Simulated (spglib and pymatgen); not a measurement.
This cell was written in a non-standard basis with a shifted origin.

```cif
data_Ge4Mn4O16Zn4
_chemical_formula_sum 'Ge4 Mn4 O16 Zn4'
_space_group_name_H-M_alt 'P 1'
_space_group_IT_number 1
_cell_length_a 6.27944
_cell_length_b 5.02642
_cell_length_c 13.52515
_cell_angle_alpha 68.183
_cell_angle_beta 62.336
_cell_angle_gamma 90.000
loop_
_space_group_symop_operation_xyz
  'x, y, z'
loop_
_atom_site_label
_atom_site_type_symbol
_atom_site_fract_x
_atom_site_fract_y
_atom_site_fract_z
_atom_site_occupancy
Ge1 Ge 0.26334 0.93065 0.30977 1
Ge2 Ge 0.76334 0.79625 0.80977 1
Ge3 Ge 0.45058 0.11789 0.62253 1
Ge4 Ge 0.95058 0.98349 0.12253 1
Mn1 Mn 0.13520 0.72614 0.93791 1
Mn2 Mn 0.57872 0.16966 0.99439 1
Mn3 Mn 0.63520 0.74448 0.43791 1
Mn4 Mn 0.07872 0.18800 0.49439 1
O1 O 0.97119 0.02406 0.37870 1
O2 O 0.80207 0.66998 0.27104 1
O3 O 0.44712 0.76283 0.62599 1
O4 O 0.30207 0.13438 0.77104 1
O5 O 0.47119 0.56498 0.87870 1
O6 O 0.91763 0.56498 0.87870 1
O7 O 0.94712 0.33163 0.12599 1
O8 O 0.74273 0.34916 0.55360 1
O9 O 0.29629 0.34916 0.55360 1
O10 O 0.24273 0.89008 0.05360 1
O11 O 0.79629 0.89008 0.05360 1
O12 O 0.76680 0.15131 0.80631 1
O13 O 0.26680 0.58251 0.30631 1
O14 O 0.41763 0.02406 0.37870 1
O15 O 0.41185 0.24416 0.16126 1
O16 O 0.91185 0.77976 0.66126 1
Zn1 Zn 0.10696 0.45707 0.21615 1
Zn2 Zn 0.10696 0.45707 0.71615 1
Zn3 Zn 0.60696 0.45707 0.71615 1
Zn4 Zn 0.60696 0.45707 0.21615 1
```

Q: What is the symmetry of this crystal? Give space group, standard cell and sites.

A: Orthorhombic, point group mmm, Pearson symbol oP28; the primitive cell holds 28 atoms. Sites, in one of the equivalent choices of origin:

Space group Pnma (No. 62); a = 10.874 Å, b = 6.279 Å, c = 5.026 Å, α = β = γ = 90.00°

```json
[
 {"atom": "Mn", "site": "4c", "symmetry": ".m.", "x": "0.2218", "y": "0.2500", "z": "0.5092"},
 {"atom": "Zn", "site": "4a", "symmetry": "-1", "x": "0.0000", "y": "0.0000", "z": "0.0000"},
 {"atom": "Ge", "site": "4c", "symmetry": ".m.", "x": "0.4064", "y": "0.2500", "z": "0.0672"},
 {"atom": "O", "site": "8d", "symmetry": "1", "x": "0.3375", "y": "0.0268", "z": "0.2295"},
 {"atom": "O", "site": "4c", "symmetry": ".m.", "x": "0.0902", "y": "0.7500", "z": "0.2156"},
 {"atom": "O", "site": "4c", "symmetry": ".m.", "x": "0.0549", "y": "0.2500", "z": "0.2678"}
]
```

The structure is the DFT-relaxed one (GGA, GGA+U or r2SCAN) of Materials Project entry mp-1193910. By spglib and pymatgen, symprec 0.01 Å.
